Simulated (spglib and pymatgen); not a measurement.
Space group P-62m (No. 189); a = b = 11.194 Å, c = 5.473 Å, α = β = 90.00°, γ = 120.00°

```tsv
atom	site	symmetry	x	y	z
La	3g	m2m	0.2047	0.2047	0.5000
La	6j	m..	0.2707	0.4574	0.0000
La	3g	m2m	0.5811	0.5811	0.5000
Re	3f	m2m	0.0000	0.1522	0.0000
Re	2d	-6..	0.3333	0.6667	0.5000
C	3f	m2m	0.0000	0.3243	0.0000
C	3f	m2m	0.2030	0.2030	0.0000
C	3f	m2m	0.0000	0.4454	0.0000
C	6k	m..	0.2894	0.4793	0.5000
```

Question: Which lines does a powder of this crystal give with neutron radiation (λ = 1.5401 Å)?

Answer: Simulated powder pattern, neutron, λ = 1.5401 Å (kinematic, ideal powder, no thermal factors, coherent scattering alone; the 30 strongest lines at most, above 1 %, up to 2θ = 90°):

```
2θ (°)  d (Å)  I/Imax (%)          hkl
------  -----  ----------  -----------
18.60   4.766          22   (1 0 -1 1)
22.70   3.913          15   (1 1 -2 1)
29.30   3.045          16   (2 1 -3 1)
31.94   2.799          44   (2 2 -4 0)
32.69   2.737         100       (0002)
33.29   2.689          72   (3 1 -4 0)
37.05   2.424          18   (4 0 -4 0)
45.94   1.973          19   (4 1 -5 1)
46.35   1.957          45   (2 2 -4 2)
47.34   1.918          76   (3 1 -4 2)
48.76   1.866          17   (3 3 -6 0)
49.71   1.832          14   (4 2 -6 0)
50.23   1.814          21   (4 0 -4 2)
56.93   1.616          16   (6 0 -6 0)
58.25   1.582          15   (5 0 -5 2)
59.94   1.542          25   (3 3 -6 2)
60.77   1.522          20   (4 2 -6 2)
65.31   1.427          18   (6 1 -7 1)
67.21   1.391          25   (6 0 -6 2)
67.99   1.377          15   (4 3 -7 2)
68.50   1.368          29       (0004)
69.54   1.350          14   (5 2 -7 2)
69.89   1.344          37   (6 2 -8 0)
76.05   1.250          14   (7 1 -8 1)
77.58   1.229          21   (2 2 -4 4)
78.32   1.219          36   (3 1 -4 4)
79.31   1.207          64   (6 2 -8 2)
84.20   1.149          13   (6 1 -7 3)
88.52   1.103          15   (3 3 -6 4)
89.20   1.097          14  (5 5 -10 1)
```

Structure: Materials Project mp-1212153, relaxed with DFT. Worked out with spglib and pymatgen to 0.01 Å.
